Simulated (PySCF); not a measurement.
C₃H₈ClFSi, SMILES [Si@H](F)(C)CCCl. Atoms are numbered in the order given.

```xyz
14

C      2.7516    -0.6638     0.5478
Si     1.1207    -0.0068    -0.0766
F      0.9759     1.5291     0.4609
C     -0.3062    -1.0372     0.5948
C     -1.5535    -1.0318    -0.2781
Cl    -2.1132     0.6418    -0.5872
H      2.7594    -0.7099     1.6488
H      3.5863    -0.0205     0.2279
H      2.9365    -1.6796     0.1610
H      1.0811     0.0245    -1.5649
H     -0.5499    -0.6638     1.6043
H      0.0381    -2.0801     0.7178
H     -1.3583    -1.4834    -1.2613
H     -2.3928    -1.5671     0.1873
```

Coordinates come from a ωB97X-D3(BJ)/def2-SVP optimisation. The structure was generated by enumeration; whether it is a known compound was not checked. Other conformers were not sampled.

Two levels are set side by side: PBE/pcSseg-1 (PySCF) and HF/pcSseg-1 (PySCF). GIAO shifts against CFCl3 (¹⁹F), HCl (³⁵Cl), TMS (²⁹Si), TMS (¹H), TMS (¹³C) at the same level; non-relativistic, no solvent, atoms listed together averaged. Without spin–orbit terms, shifts of atoms bonded to Cl or Br come out too high at both levels. Differences are taken from unrounded values.

```csv
quantity,HF,PBE,PBE minus HF
δ(¹³C) of C1 (ppm),1.4,1.9,0.5
δ(²⁹Si) of Si2 (ppm),16.9,31.6,14.7
δ(¹⁹F) of F3 (ppm),-155.7,-218.2,-62.5
δ(¹³C) of C4 (ppm),20.5,27.5,6.9
δ(¹³C) of C5 (ppm),43.3,51.3,8.0
δ(³⁵Cl) of Cl6 (ppm),48.7,135.2,86.4
δ(¹H) of H10 (ppm),4.84,5.63,0.79
```

Rough cost on one machine, each run with all the roots and properties that it gave: HF against PBE within a factor of 2.
